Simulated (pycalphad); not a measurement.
All values are pycalphad results on the COST 507 light-alloy database (1999) (1 atm), not direct measurements. These are 1990s assessments: newer ones move some temperatures and phases. Diffusion is slow at the low end, where real alloys seldom reach equilibrium.

# Al-3.89Li-1.48Cu (at.%): equilibrium cooling sequence

| T (K) | phases above | phases below |
|---|---|---|
| 924.3 | liquid | fcc + liquid |
| 829.0 | fcc + liquid | fcc |
| 776.7 | fcc | ALCULI_TB + fcc |
| 752.5 | ALCULI_TB + fcc | ALCULI_T1 + ALCULI_TB + fcc |
| 724.2 | ALCULI_T1 + ALCULI_TB + fcc | ALCULI_T1 + fcc |
| 588.5 | ALCULI_T1 + fcc | ALCULI_T1 + ALCULI_T2 + fcc |

Changes were sought between steps of 20 K, so a narrower field can be missed.

Database names, with the compositions (at.%) that they take in these runs: ALCULI_TB: Al 60 Cu 32 Li 8; ALCULI_T1: Al 50 Li 25 Cu 25; ALCULI_T2: Al 57 Li 32 Cu 11.
